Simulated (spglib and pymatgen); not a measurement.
Simulated powder pattern, Cu Kα1, λ = 1.54056 Å (kinematic, ideal powder, no thermal factors, no anomalous dispersion; the 14 strongest lines at most, above 1 %, up to 2θ = 90°):

```json
[
 {"2θ (°)": "23.10", "I/Imax (%)": "29"},
 {"2θ (°)": "26.87", "I/Imax (%)": "61"},
 {"2θ (°)": "31.50", "I/Imax (%)": "100"},
 {"2θ (°)": "33.04", "I/Imax (%)": "38"},
 {"2θ (°)": "33.19", "I/Imax (%)": "33"},
 {"2θ (°)": "39.55", "I/Imax (%)": "33"},
 {"2θ (°)": "43.01", "I/Imax (%)": "18"},
 {"2θ (°)": "43.94", "I/Imax (%)": "18"},
 {"2θ (°)": "52.26", "I/Imax (%)": "20"},
 {"2θ (°)": "52.56", "I/Imax (%)": "25"},
 {"2θ (°)": "55.28", "I/Imax (%)": "17"},
 {"2θ (°)": "55.38", "I/Imax (%)": "14"},
 {"2θ (°)": "56.16", "I/Imax (%)": "13"},
 {"2θ (°)": "73.25", "I/Imax (%)": "12"}
]
```

Task: To which candidate does the pattern belong?
(A) RbBH4, F-43m (No. 216), a = b = c = 6.9065 Å, α = β = γ = 90.00°
(B) Rb2NiO2, I4/mmm (No. 139), a = b = 4.1549 Å, c = 13.0985 Å, α = β = γ = 90.00°
(C) RbH3O2, Cmc2₁ (No. 36), a = 4.2210 Å, b = 10.8746 Å, c = 5.9398 Å, α = β = γ = 90.00°
(D) RbHO, Cmc2₁ (No. 36), a = 4.1178 Å, b = 10.7881 Å, c = 4.2027 Å, α = β = γ = 90.00°

Result: D, RbHO, Cmc2₁ (No. 36), a = 4.1178 Å, b = 10.7881 Å, c = 4.2027 Å, α = β = γ = 90.00°

Other candidates: RbBH4, DFT-relaxed, Materials Project mp-1219553; Rb2NiO2, DFT-relaxed, Materials Project mp-19167; RbH3O2, DFT-relaxed, Materials Project mp-28264.

The structure is the DFT-relaxed one (GGA, GGA+U or r2SCAN) of Materials Project entry mp-626620. (spglib and pymatgen; tolerance 0.01 Å.)
